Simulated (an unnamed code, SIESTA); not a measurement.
A SIESTA input for a self-consistent single point of BaCuTeF (P1, 8 atoms in the cell) (DFT, GGA PBEsol, numerical atomic orbitals DZP, PseudoDojo PBEsol standard norm-conserving potentials (rewritten from UPF to PSML)):

```
# files in the folder: Ba.psml Cu.psml Te.psml F.psml (PseudoDojo PBEsol standard)
SystemName  BaCuTeF
SystemLabel siesta

NumberOfAtoms                8
NumberOfSpecies              4
%block ChemicalSpeciesLabel
  1 56 Ba
  2 29 Cu
  3 52 Te
  4 9 F
%endblock ChemicalSpeciesLabel
LatticeConstant              1.0 Bohr
%block LatticeVectors
     8.407032480    0.000000000    0.000000000
     0.000000000    8.407032480    0.000000000
     0.000000000    0.000000000   18.002759385
%endblock LatticeVectors
AtomicCoordinatesFormat      Bohr
%block AtomicCoordinatesAndAtomicSpecies
    -0.012711433    4.123338371   11.829595189  1
     4.181464594   -0.008003495    6.311659424  1
    -0.064263356    0.001849547   -0.033395119  2
     4.110433577    4.242020449   -0.010207565  2
     4.207442324    0.073965072   15.011708930  3
     0.200087373    4.322206725    2.858424127  3
     4.127306491    4.138017050    9.012577409  4
     0.064305391   -0.079320351    9.027915760  4
%endblock AtomicCoordinatesAndAtomicSpecies

XC.functional                GGA
XC.authors                   PBEsol
PAO.BasisSize                DZP
PAO.EnergyShift              0.005 Ry
MeshCutoff                   300 Ry
%block kgrid.MonkhorstPack
    3   0   0  0.0
    0   3   0  0.0
    0   0   2  0.0
%endblock kgrid.MonkhorstPack
OccupationFunction           FD
ElectronicTemperature        10 K

MaxSCFIterations             150
SCF.Mixer.Method             Pulay
SCF.Mixer.Weight             0.25
SCF.Mixer.History            6
SCF.DM.Tolerance             1.0E-04
Diag.ParallelOverK           true
WriteForces                  true
Charge.Mulliken              end
```

Q: Translate this input to the unnamed code.

A: One input that does it (others would too):

Input for the unnamed code:
```yaml
# BaCuTeF
crystal:
  lattice:
    - [4.448810, 0.000000, 0.000000]
    - [0.000000, 4.448810, 0.000000]
    - [0.000000, 0.000000, 9.526650]
  atoms:
    - { symbol: Ba, position: [-0.001512, 0.490463, 0.657099] }
    - { symbol: Ba, position: [0.497377, -0.000952, 0.350594] }
    - { symbol: Cu, position: [-0.007644, 0.000220, -0.001855] }
    - { symbol: Cu, position: [0.488928, 0.504580, -0.000567] }
    - { symbol: Te, position: [0.500467, 0.008798, 0.833856] }
    - { symbol: Te, position: [0.023800, 0.514118, 0.158777] }
    - { symbol: F, position: [0.490935, 0.492209, 0.500622] }
    - { symbol: F, position: [0.007649, -0.009435, 0.501474] }
basis:
  ecutwfc: 420.0 eV
kpoints:
  mp_grid: { grid: [3, 3, 2] }
hamiltonian:
  xc: pbesol
  pseudopotentials: { paw: { folder: ./paw }, kind: paw }
scf:
  occupations: { method: fixed }
output:
  forces: true
  eigenvalues: true
  stress: true
```

Basis settings and potentials, where a program has them, do not carry over. This input uses DFT, PBEsol, plane waves, PAW files made with PBE.

The starting cell comes from a database of computed structures (which also holds hypothetical and non-ambient phases and stackings), without a prior relaxation at this level. Its atoms were displaced at random from the sites of space group no. 129.
